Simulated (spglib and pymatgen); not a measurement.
Film: TbZn2, Imma (No. 74), a = 4.4548 Å, b = 7.0918 Å, c = 7.4841 Å, α = β = γ = 90.00°.

Substrate: Ge, Fd-3m, origin choice 1 (No. 227), a = b = c = 5.6749 Å, α = β = γ = 90.00°; face (110).

Question: How well do low-index faces of TbZn2 match Ge (110)? Give a small common cell within about 3 % in length and 1 % in angle.

Answer: Several could match; the one computed here: lattice matching after Zur and McGill, cells up to 250 Å², about 3 % in length and 1 % in angle, strain as put on the film; geometry alone, chemistry at the interface ignored.

| film face | film meshes | substrate meshes | area (Å²) | side 1 (Å) | side 2 (Å) | angle (°) | strain 1 (%) | strain 2 (%) |
|---|---|---|---|---|---|---|---|---|
| (100) | 4 | 9 | 204.9 | 6.95 | 29.49 | 90.0 | -2.0 | -1.5 |
| (010) | none | – | – | – | – | – | – | – |
| (001) | none | – | – | – | – | – | – | – |
| (110) | 7 | 10 | 227.7 | 13.31 | 17.49 | 78.0 | +1.5 | +2.0 |

Ge: Structure: Materials Project mp-32, relaxed with DFT.

Coordinates from mp-2338 of the Materials Project (computed, not measured). By spglib and pymatgen, symprec 0.01 Å.
